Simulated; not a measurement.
Quick settings and what they miss: NiB₂W₂ (P1, 5 atoms in the cell)

Self-consistent single point.

```
Ni(BW)2
1.0
   -1.59608     2.27368     3.53314
    1.59608    -2.27368     3.53314
    1.59608     2.27368    -3.53314
Ni B W
1 2 2
Cartesian
 -0.00466   0.02250  -0.01687
 -0.00627   0.94886   3.53548
  1.60512   1.35302   0.01593
  0.00612   2.23209   1.44211
  1.59187  -0.00909   2.08964
```

Level of theory: PBEsol, PAW files made with PBE (plane waves).

Base settings: basis.ecutwfc = 420 eV; kpoints.mp_grid.grid = 7 9 10; hamiltonian.xc = pbesol; hamiltonian.pseudopotentials = {kind: paw} (the program's default PAW files); scf.occupations.method = methfessel_paxton; scf.occupations.width = 0.1 eV.

Tight run (finer mesh or higher cutoff; not a proven limit): basis.ecutwfc: 420 eV → 590 eV; kpoints.mp_grid.grid: 7 9 10 → 10 13 14; scf.convergence.dr2_threshold: default (1e-07 eV) → 1e-09 eV. It gave Fermi level (on the code's own zero) 20.99 eV; pressure -3.64 GPa; largest force (vector length) 0.975 eV/Å.

Quick runs, as changes from the base:
- A: the base itself
- B: basis.ecutwfc: 420 eV → 295 eV; kpoints.mp_grid.grid: 7 9 10 → 8 8 8; hamiltonian.xc: pbesol → lda; scf.occupations.method: methfessel_paxton → gaussian; scf.occupations.width: 0.1 eV → 0.5 eV; kpoints.mp_grid.shift: default → 0.5 0.5 0.5 [LDA (PW92)]
- C: basis.ecutwfc: 420 eV → 210 eV; kpoints.mp_grid.grid: 7 9 10 → 4 4 4; hamiltonian.xc: pbesol → lda; scf.occupations.method: methfessel_paxton → cold; scf.occupations.width: 0.1 eV → 0.136 eV [LDA (PW92)]
- D: basis.ecutwfc: 420 eV → 250 eV; kpoints.mp_grid.grid: 7 9 10 → 1 1 1; hamiltonian.xc: pbesol → lda [LDA (PW92)]
- E: basis.ecutwfc: 420 eV → 210 eV; kpoints.mp_grid.grid: 7 9 10 → 8 8 8; scf.occupations.method: methfessel_paxton → gaussian; scf.occupations.width: 0.1 eV → 0.136 eV
- F: basis.ecutwfc: 420 eV → 335 eV; kpoints.mp_grid.grid: 7 9 10 → 6 6 6; hamiltonian.xc: pbesol → lda; scf.occupations.method: methfessel_paxton → cold; scf.occupations.width: 0.1 eV → 0.136 eV; scf.convergence.dr2_threshold: default (1e-07 eV) → 0.0001 eV [LDA (PW92)]

Energies are extrapolated to zero smearing width, which holds to low order in the width alone.

Dashes: energy of B, C, D, F, another energy zero; time of C, D, E, F, under 30 s.

† marks runs with another functional, U, potentials or spin treatment: their distance from the tight run is not a convergence error alone.

The count of work is k-points × plane waves × bands × iterations; it is no time. Core times come from one kind of shared machine and are given to one figure; runs under 30 s give none.

Pressures in the table are the program's without its Pulay estimate, at a fixed set of plane waves; the tight run's value above holds the estimate.

The starting cell comes from a database of computed structures (which also holds hypothetical and non-ambient phases and stackings), without a prior relaxation at this level. Its atoms were displaced at random from the sites of space group no. 71. Spin polarisation is off. In the base run, with a pressure of about -4 GPa the cell is away from its equilibrium volume at this level.

```csv
run,energy less tight (meV/atom),pressure less tight (GPa),largest miss in a force vector (eV/Å),count of work / tight,core time / tight (rough)
A,1.6,-0.06,0.018,0.19,0.2
B†,–,-21.82,0.122,0.089,0.10
C†,–,-251.47,0.346,0.0056,–
D†,–,-92.34,2.964,0.00022,–
E,3227.0,-244.16,0.182,0.040,–
F†,–,-9.83,0.063,0.039,–
```

Among the runs at the tight run's level, the energy misses run from 1.6 to 3227.0 meV/atom.

Keys are those of the program.
